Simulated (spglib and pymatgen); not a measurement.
```cif
data_Nd4Se8
_chemical_formula_sum 'Nd4 Se8'
_space_group_name_H-M_alt 'P21/c'
_space_group_IT_number 14
_space_group_name_Hall '-P 2ybc'
_cell_length_a 8.52331
_cell_length_b 4.19823
_cell_length_c 8.43316
_cell_angle_alpha 90.000
_cell_angle_beta 90.154
_cell_angle_gamma 90.000
loop_
_atom_site_label
_atom_site_type_symbol
_atom_site_symmetry_multiplicity
_atom_site_Wyckoff_symbol
_atom_site_fract_x
_atom_site_fract_y
_atom_site_fract_z
_atom_site_occupancy
Nd1 Nd 4 e 0.27490 0.22088 0.12674 1
Se1 Se 4 e 0.00226 0.68022 0.11738 1
Se2 Se 4 e 0.63195 0.24343 0.12521 1
```

Compute the powder pattern for Ag Kα radiation (λ = 0.560885 Å).

Simulated powder pattern, Ag Kα, λ = 0.560885 Å (kinematic, ideal powder, no thermal factors, no anomalous dispersion; the 30 strongest lines at most, above 1 %, up to 2θ = 30°):

| 2θ (°) | I/Imax (%) | hkl |
|---|---|---|
| 7.55 | 17 | (200) |
| 8.50 | 27 | (-1 0 2) |
| 8.52 | 18 | (102) |
| 8.54 | 40 | (110) |
| 9.36 | 11 | (111) |
| 10.82 | 80 | (012) |
| 11.33 | 70 | (300) |
| 11.45 | 66 | (-1 1 2) |
| 11.47 | 71 | (112) |
| 13.19 | 100 | (-2 1 2) |
| 13.21 | 99 | (212) |
| 13.65 | 28 | (-3 0 2) |
| 13.69 | 95 | (310)+(302) |
| 15.29 | 67 | (004) |
| 15.36 | 51 | (020) |
| 19.04 | 16 | (-3 0 4) |
| 19.09 | 18 | (304) |
| 19.12 | 24 | (320) |
| 20.42 | 11 | (-5 0 2) |
| 20.46 | 17 | (510) |
| 20.55 | 24 | (-3 1 4) |
| 20.60 | 33 | (-3 2 2)+(314) |
| 20.63 | 18 | (322) |
| 21.73 | 38 | (024) |
| 24.06 | 15 | (610) |
| 24.38 | 13 | (032)+(611) |
| 24.55 | 11 | (-3 2 4)+(423) |
| 24.59 | 12 | (324) |
| 25.45 | 15 | (-2 1 6) |
| 25.49 | 14 | (216) |

Structure: Materials Project mp-570707, relaxed with DFT. Worked out with spglib and pymatgen to 0.01 Å.
